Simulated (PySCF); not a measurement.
Gas-phase reaction: 2 CH3CHO (ethanal) = CO + HCHO (formaldehyde) + C2H6

Energies from PySCF, thermal terms from the rigid-rotor harmonic-oscillator model, ideal gas at 1 bar. The comparison is the NASA 1993 polynomial table, which mixes measured and estimated data. † marks an energy on the PBE0/def2-TZVP geometry and frequencies; other levels use their own. All species are closed-shell singlets. The harmonic model lacks anharmonicity and excited electronic states, which grow with temperature; levels with a mode under 35 cm⁻¹ are left out. Internal rotation in CH3CHO (ethanal), C2H6 is treated as a harmonic vibration of one conformer, which makes the entropy rough.

ΔH° and ΔS° at 298 K: table 29 kJ, 118 J/K; BLYP/def2-TZVP† 31 kJ, 120 J/K; HF/def2-TZVP† -15 kJ, 120 J/K; M06-2X/def2-TZVP† 32 kJ, 120 J/K; PBE/def2-TZVP† 65 kJ, 120 J/K; PBE0/def2-TZVP 61 kJ, 120 J/K.

Problem. With the heat capacities included, give log10 K at 500, 800, 1400, 1600, 1800 K for each.

Solution. 
| T (K) | table | BLYP/def2-TZVP† | HF/def2-TZVP† | M06-2X/def2-TZVP† | PBE/def2-TZVP† | PBE0/def2-TZVP |
|---|---|---|---|---|---|---|
| 500 | 3.1 | 3.0 | 7.8 | 2.9 | -0.5 | -0.1 |
| 800 | 4.2 | 4.2 | 7.2 | 4.1 | 2.0 | 2.2 |
| 1400 | 5.0 | 4.9 | 6.6 | 4.9 | 3.6 | 3.8 |
| 1600 | 5.1 | 5.0 | 6.5 | 4.9 | 3.9 | 4.0 |
| 1800 | 5.2 | 5.1 | 6.4 | 5.0 | 4.1 | 4.2 |
Ten kJ in ΔG° is worth 1.04 decades in K at 500 K and 0.29 at 1800 K. Holding ΔH° and ΔS° at their 298 K values would give 5.3 (table), 5.4 (BLYP/def2-TZVP†), 6.7 (HF/def2-TZVP†) at 1800 K.
